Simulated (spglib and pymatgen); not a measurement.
# ErSi$_{2}$ structure problem

```
CELL_PARAMETERS angstrom
      4.07007     0.00000     0.00000
     -2.03503     3.52478     0.00000
      0.00000     0.00000     3.86153
ATOMIC_POSITIONS crystal
  Er 0.00000 0.00000 0.00000
  Si 0.66667 0.33333 0.50000
  Si 0.33333 0.66667 0.50000
```

**Question.** Give it as an XYZ file.

**Answer.** 
```xyz
3
Lattice="4.0701 0.0000 0.0000 -2.0350 3.5248 0.0000 0.0000 0.0000 3.8615" Properties=species:S:1:pos:R:3 pbc="T T T"
Er     0.0000     0.0000     0.0000
Si     2.0350     1.1749     1.9308
Si     0.0000     2.3499     1.9308
```

The structure is the DFT-relaxed one (GGA, GGA+U or r2SCAN) of Materials Project entry mp-2145. Worked out with spglib and pymatgen to 0.01 Å.
